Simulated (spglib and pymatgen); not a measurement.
LaTlPd: a form to analyse

This cell was written in a non-standard basis with a shifted origin.

```xyz
9
Lattice="6.0452 0.9209 6.5298 7.6742 -0.3953 -4.5805 -0.4651 3.1333 2.4285" Properties=species:S:1:pos:R:3 pbc="T T T"
La    10.8364     0.5750     0.6753
La     7.3111     1.6684     5.1498
La     6.8405     0.9611    -0.5880
Pd     8.2518     1.5904     2.1505
Pd     3.4461     2.9818     2.7150
Pd    12.8248     1.7656     2.8002
Tl     5.3655     0.8419     2.5634
Tl     3.8597     2.6978    -0.1195
Tl     1.8108     0.7058     2.0583
```

Problem. Determine the space group and list the independent atoms.

Solution. Hexagonal, point group -6m2, Pearson symbol hP9; the primitive cell holds 9 atoms. Sites, in one of the equivalent choices of origin:

Space group P-62m (No. 189); a = 8.0062 Å, b = 8.0062 Å, c = 3.9914 Å, α = 90.00°, β = 90.00°, γ = 120.00°

```tsv
atom	site	symmetry	x	y	z
La	3g	m2m	0.4063	0.4063	0.5000
Tl	3f	m2m	0.0000	0.2591	0.0000
Pd	2c	-6..	0.3333	0.6667	0.0000
Pd	1b	-62m	0.0000	0.0000	0.5000
```

The structure is the DFT-relaxed one (GGA, GGA+U or r2SCAN) of Materials Project entry mp-30754. By spglib and pymatgen, symprec 0.01 Å.
